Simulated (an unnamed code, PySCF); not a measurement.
Isomers of C4H6: 1 is C=CC=C, 2 is C1C2CC21; one conformer of each (the lowest of an xTB search), B3LYP-D3(BJ)/def2-TZVP minima.
Isomer 1 (charge 0, multiplicity 1):
```tsv
atom	x (Å)	y (Å)	z (Å)
C	-1.8347	-0.1674	0.0359
C	-0.5745	-0.1899	-0.4009
C	0.5745	0.1899	0.4009
C	1.8347	0.1674	-0.0359
H	-2.6613	-0.4594	-0.5976
H	-2.0758	0.1457	1.0452
H	-0.3673	-0.5091	-1.4186
H	0.3673	0.5091	1.4187
H	2.6613	0.4594	0.5976
H	2.0758	-0.1457	-1.0452
```
Isomer 2 (charge 0, multiplicity 1, Z-matrix in Å and degrees):
```
C
H 1 1.0762
C 1 1.4850 2 129.33
H 3 1.0762 1 129.33 2 0.00
C 1 1.4947 2 129.86 3 81.22
H 5 1.0847 1 116.94 2 -11.34
H 5 1.0895 6 114.30 1 -146.13
C 1 1.4947 2 129.86 3 -81.22
H 8 1.0847 1 116.94 2 11.34
H 8 1.0895 9 114.30 1 146.13
```

No zero-point or thermal terms.

Rows in STO-3G carry no dispersion term and start afresh at each structure.

Codes used: unnamed code; PySCF for STO-3G rows, the dispersion terms.

### Question
One of these levels gives 138.6 kJ/mol for the electronic energy of isomer 2 less that of isomer 1. Which?
(A) PBE/def2-TZVPP
(B) PBE0-D3(BJ)/def2-TZVPP
(C) HF/STO-3G
(D) HF/cc-pVTZ

### Answer
D, HF/cc-pVTZ. The others give 48.8 (HF/STO-3G), 95.0 (PBE/def2-TZVPP), 84.8 (PBE0-D3(BJ)/def2-TZVPP)
